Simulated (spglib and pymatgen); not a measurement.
```cif
data_Fe2I8K4
_chemical_formula_sum 'K4 Fe2 I8'
_space_group_name_H-M_alt 'P21/m'
_space_group_IT_number 11
_space_group_name_Hall '-P 2yb'
_cell_length_a 7.78895
_cell_length_b 8.24886
_cell_length_c 9.64617
_cell_angle_alpha 90.000
_cell_angle_beta 108.237
_cell_angle_gamma 90.000
loop_
_space_group_symop_operation_xyz
  'x, y, z'
  '-x, -y, -z'
  '-x, y+1/2, -z'
  'x, -y+1/2, z'
loop_
_atom_site_label
_atom_site_type_symbol
_atom_site_symmetry_multiplicity
_atom_site_Wyckoff_symbol
_atom_site_fract_x
_atom_site_fract_y
_atom_site_fract_z
_atom_site_occupancy
K1 K 2 e 0.78757 0.25000 0.44863 1
K2 K 2 e 0.24764 0.75000 0.06399 1
Fe1 Fe 2 e 0.23366 0.25000 0.30313 1
I1 I 2 e 0.40494 0.25000 0.58282 1
I2 I 4 f 0.00523 0.00071 0.24315 1
I3 I 2 e 0.41796 0.25000 0.11854 1
```

Question: Do the factor-group analysis of the Γ-point phonons.

Answer: Point group 2/m, 14 atoms in the primitive cell, 42 modes. Γ = 13Ag + 8Bg + 8Au + 13Bu. Acoustic: Au + 2Bu. IR active: 7Au + 11Bu. Raman active: 13Ag + 8Bg. Silent: none. (Labels as in phonopy's character tables, standard setting.)

Coordinates from mp-1211993 of the Materials Project (computed, not measured). Analysis: spglib and pymatgen, 0.01 Å.
